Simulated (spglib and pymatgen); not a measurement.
## HoPtF₇ structure problem

An unreduced description of a crystal follows.

```yaml
crystal:
  lattice:
    - [8.73044, 0.00000, 0.00000]
    - [-5.47682, 5.40438, 10.48774]
    - [8.73044, -5.40438, 0.00000]
  atoms:
    - { symbol: F, position: [0.04160, 0.03927, 0.55877] }
    - { symbol: F, position: [0.75450, 0.84797, 0.34477] }
    - { symbol: F, position: [0.56760, 0.21997, 0.08727] }
    - { symbol: F, position: [0.15220, 0.75657, 0.43527] }
    - { symbol: F, position: [0.96060, 0.62317, 0.93777] }
    - { symbol: F, position: [0.38140, 0.66517, 0.49417] }
    - { symbol: F, position: [0.33840, 0.31137, 0.02837] }
    - { symbol: F, position: [0.11020, 0.03067, 0.23717] }
    - { symbol: F, position: [0.75920, 0.35337, 0.58477] }
    - { symbol: F, position: [0.41160, 0.57577, 0.91457] }
    - { symbol: F, position: [0.04380, 0.12317, 0.85457] }
    - { symbol: F, position: [0.96530, 0.12857, 0.17777] }
    - { symbol: F, position: [0.67820, 0.93727, 0.96377] }
    - { symbol: F, position: [0.20210, 0.34797, 0.89717] }
    - { symbol: F, position: [0.30820, 0.40077, 0.60797] }
    - { symbol: F, position: [0.22640, 0.81137, 0.14037] }
    - { symbol: F, position: [0.18520, 0.43727, 0.45677] }
    - { symbol: F, position: [0.17660, 0.90077, 0.73957] }
    - { symbol: F, position: [0.54320, 0.07577, 0.78297] }
    - { symbol: F, position: [0.97720, 0.53067, 0.37017] }
    - { symbol: F, position: [0.67600, 0.85337, 0.66797] }
    - { symbol: F, position: [0.51770, 0.62857, 0.62537] }
    - { symbol: F, position: [0.96360, 0.25657, 0.62387] }
    - { symbol: F, position: [0.53460, 0.53927, 0.06577] }
    - { symbol: F, position: [0.74260, 0.44587, 0.15237] }
    - { symbol: F, position: [0.75620, 0.71997, 0.89867] }
    - { symbol: F, position: [0.60960, 0.94587, 0.28537] }
    - { symbol: F, position: [0.49340, 0.16517, 0.38217] }
    - { symbol: Ho, position: [0.02060, 0.25237, 0.78677] }
    - { symbol: Ho, position: [0.17640, 0.22417, 0.25857] }
    - { symbol: Ho, position: [0.69920, 0.72417, 0.73577] }
    - { symbol: Ho, position: [0.54340, 0.75237, 0.26397] }
    - { symbol: Pt, position: [0.37260, 0.44587, 0.97717] }
    - { symbol: Pt, position: [0.83060, 0.03067, 0.06197] }
    - { symbol: Pt, position: [0.88920, 0.94587, 0.46057] }
    - { symbol: Pt, position: [0.34720, 0.53067, 0.54537] }
```

Q: Find the space group, the conventional cell and the occupied Wyckoff positions.

A: Monoclinic, point group 2/m, Pearson symbol mP36; the primitive cell holds 36 atoms. Sites, in one of the equivalent choices of origin:

Space group P2₁/c (No. 14); a = 8.7304 Å, b = 5.4044 Å, c = 11.8317 Å, α = γ = 90.00°, β = 117.57°

```tsv
atom	site	symmetry	x	y	z
Ho	4e	1	0.1862	0.7386	0.2641
Pt	4e	1	0.2714	0.2417	0.0424
F	4e	1	0.2950	0.0658	0.4125
F	4e	1	0.7262	0.0665	0.0424
F	4e	1	0.5219	0.2238	0.1403
F	4e	1	0.0208	0.2535	0.4490
F	4e	1	0.2772	0.5416	0.1349
F	4e	1	0.2544	0.0560	0.1769
F	4e	1	0.0337	0.4057	0.2317
```

Structure: Materials Project mp-17651, relaxed with DFT. By spglib and pymatgen, symprec 0.01 Å.
